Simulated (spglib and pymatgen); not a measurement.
## KV(CuS$_{2}$)$_{2}$: a form to analyse

The cell below is in an arbitrary setting: basis, origin, orientation and order of atoms are not standard.

```xyz
16
Lattice="0.0000 -9.0231 2.7024 7.4346 9.0231 2.7024 0.0000 0.0000 5.4047" Properties=species:S:1:pos:R:3 pbc="T T T"
Cu     2.8415     0.2328     4.9919
Cu     6.5588     0.2328     4.9919
Cu     4.7002    -1.7104     7.6015
Cu     0.9829    -6.8471     4.8991
K      0.9829    -3.0543     3.5938
K      4.7002     3.5199     3.5938
S      2.9035    -1.7346     6.1683
S      6.4968     7.2885     3.4659
S      6.6208     2.2002     6.1683
S      4.7002     5.5274     6.3347
S      4.7002     0.0985     3.6332
S      0.9829     0.3671     3.6332
S      2.7795     2.2002     6.1683
S      0.9829    -5.0618     6.3347
V      0.9829    -6.8179     7.6039
V      4.7002    -1.7397     4.9016
```

Task: Find the space group, the conventional cell and the occupied Wyckoff positions.

Result: Orthorhombic, point group mm2, Pearson symbol oS32; the primitive cell holds 16 atoms. Sites, in one of the equivalent choices of origin:

Space group Ama2 (No. 40); a = 7.4346 Å, b = 18.0462 Å, c = 5.4047 Å, α = β = γ = 90.00°

```csv
atom,site,symmetry,x,y,z
K,4b,m..,0.2500,0.1822,0.7358
V,4b,m..,0.2500,0.3907,0.4778
Cu,4a,..2,0.0000,0.0000,0.9945
Cu,4b,m..,0.7500,0.1077,0.4773
S,8c,1,0.5083,0.1090,0.2121
S,4b,m..,0.2500,0.2934,0.2429
S,4b,m..,0.2500,0.4926,0.2431
```

Coordinates from mp-6376 of the Materials Project (computed, not measured). Analysis: spglib and pymatgen, 0.01 Å.
